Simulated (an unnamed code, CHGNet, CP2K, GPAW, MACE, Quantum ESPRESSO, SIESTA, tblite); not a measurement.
# Which run comes nearest? BaH9IO5 (P-1) (64 atoms)

The cell holds 64 atoms: 4 Ba, 36 H, 4 I and 20 O. Cell: a = 12.562 Å, b = 8.061 Å, c = 8.118 Å, α = 90.5°, β = 106.9°, γ = 91.0°. It derives from BaH9IO5 (P-1), repeated 2×1×1. BaH9IO5, space group P-1, structure from the Crystallography Open Database, 2 x 1 x 1 conventional cells; every coordinate displaced by a Gaussian of 0.03 Å; bonds to H set to neutron lengths (C-H 1.089, N-H 1.015, O-H 0.983, B-H 1.19 Å) where the listed ones are shorter. Then every atom was moved at random, 0.02 Å r.m.s. a Cartesian component (hydrogen 0.6 of that).

Geometry: as in the input.

The reference, a calculation:

| Quantity | Value |
| --- | --- |
| method | Kohn-Sham DFT, PBE, SSSP efficiency 1.3.0 pseudopotentials, plane waves (Quantum ESPRESSO 7.5); sssp-pbe-1.3.0-efficiency, cutoffs 60/480 Ry, Γ point |
| r.m.s. force component | 1.327 eV/Å |
| longest force | 5.605 eV/Å |
| pressure | 2.584 GPa |
| gap (highest filled to lowest empty level) | 3.549 eV |
| time | 2 min on 2 MPI ranks of Arm Neoverse V2, shared host |
| CPU time | 3.9 min |

Q: Estimate the differences from the reference, the CPU time and the memory of each run.
- QE PBE, gbrv-1.5, 40/200 Ry (Quantum ESPRESSO 7.5; 2 MPI ranks)
- CP2K revPBE, PBE potentials, DZVP-UZH, 600/50 Ry, OT DIIS (CP2K 2026.2; 4 MPI ranks)
- GPAW PBE, LCAO szp(dzp), h 0.18 Å (GPAW 26.7.0; 1 thread)
- CP2K PBE, SZV-MOLOPT-SR, 600/50 Ry, OT DIIS (CP2K 2026.2; 1 thread)
- GPAW PBE, LCAO dzp, h 0.18 Å, other mixer settings (GPAW 26.7.0; 1 thread)
- SIESTA PBE, DZP, shift 0.01 Ry, mesh 500 Ry (SIESTA 5.4.2; 2 MPI ranks)
- GPAW RPBE, LCAO dzp, h 0.18 Å (GPAW 26.7.0; 1 thread)
- SIESTA PBE, TZP, shift 0.01 Ry, mesh 500 Ry (SIESTA 5.4.2; 2 MPI ranks)
- CP2K PBE, DZVP-UZH, 210/50 Ry, OT DIIS (CP2K 2026.2; 2 threads)
- CP2K PBE, TZVP-MOLOPT (SR for Ba, I), 600/50 Ry, OT DIIS (CP2K 2026.2; 4 MPI ranks)

Differences are against the plane-wave reference, forces as r.m.s. over components; share is that over the reference's r.m.s. force, slope the least-squares factor from reference forces to these. Total energies of different programs have different zeros and aren't compared.

```csv
run,"Δ force, r.m.s. (meV/Å)",share (%),slope,Δ pressure (GPa),Δ gap (eV),cores,CPU time,memory (GiB)
reference,-,-,-,-,-,2,3.9 min,2.1
"QE PBE, gbrv-1.5, 40/200 Ry",331,24.9,1.185,1.39,0.0017,2,76 s,1.0
"CP2K revPBE, PBE potentials, DZVP-UZH, 600/50 Ry, OT DIIS",103,7.80,1.055,2.24,0.164,4,-,-
"GPAW PBE, LCAO szp(dzp), h 0.18 Å (coarse)",1494,113,1.513,-,0.202,1,-,-
"CP2K PBE, SZV-MOLOPT-SR, 600/50 Ry, OT DIIS (coarse)",1862,140,1.769,8.12,-0.144,1,-,-
"GPAW PBE, LCAO dzp, h 0.18 Å, other mixer settings",422,31.8,1.161,-,0.0389,1,-,-
"SIESTA PBE, DZP, shift 0.01 Ry, mesh 500 Ry",232,17.5,1.071,-0.0822,0.159,2,-,-
"GPAW RPBE, LCAO dzp, h 0.18 Å",365,27.5,1.144,-,0.251,1,-,-
"SIESTA PBE, TZP, shift 0.01 Ry, mesh 500 Ry",227,17.1,1.067,-0.233,0.103,2,-,-
"CP2K PBE, DZVP-UZH, 210/50 Ry, OT DIIS (coarse)",192,14.5,1.083,1.34,-0.0579,2,-,-
"CP2K PBE, TZVP-MOLOPT (SR for Ba, I), 600/50 Ry, OT DIIS",46.6,3.51,1.017,0.606,0.227,4,-,-
```

Rows marked coarse were listed beforehand as settings not expected to be converged; some can still land near the reference.

CPU time is summed over cores on a shared host, where runs went side by side, so it is rough. Memory under MPI is the largest rank's times the ranks.

PBE on plane waves or a grid with other potentials, cutoffs or grids, coarse settings apart, differs from the reference by 25 % (QE PBE, gbrv-1.5, 40/200 Ry) of the r.m.s. force; potentials, valence shells or grid differ, and the table alone doesn't part them. The PBE runs in local orbitals, coarse settings apart, differ by 3.5 % (CP2K PBE, TZVP-MOLOPT (SR for Ba, I), 600/50 Ry, OT DIIS) to 32 % (GPAW PBE, LCAO dzp, h 0.18 Å, other mixer settings); basis, grid and potentials can all enter. Rows with another functional or a dispersion term differ by 7.8 % (CP2K revPBE, PBE potentials, DZVP-UZH, 600/50 Ry, OT DIIS) to 27 % (GPAW RPBE, LCAO dzp, h 0.18 Å), which mixes the change of model with differences of basis and potentials, some of them made for another functional. Runs with settings chosen to be coarse differ by 14 % (CP2K PBE, DZVP-UZH, 210/50 Ry, OT DIIS) to 140 % (CP2K PBE, SZV-MOLOPT-SR, 600/50 Ry, OT DIIS), their programs' other errors included. The published positions, changed by the recipe (random displacements or longer bonds to H), lie far from the minimum at this level of theory. The electronic-structure runs sample only Γ, in a cell whose shortest periodic width is 8 Å.

[Logs are printed without paths, hosts, clocks, repeated set-up lines and the standing remarks that a program may print on its own settings, such as how far it seeks lower states.]

[Hosts, paths, dates, database ids (printed as entryN), source tags and the programs' standing remarks are cut or masked in the printed files.]
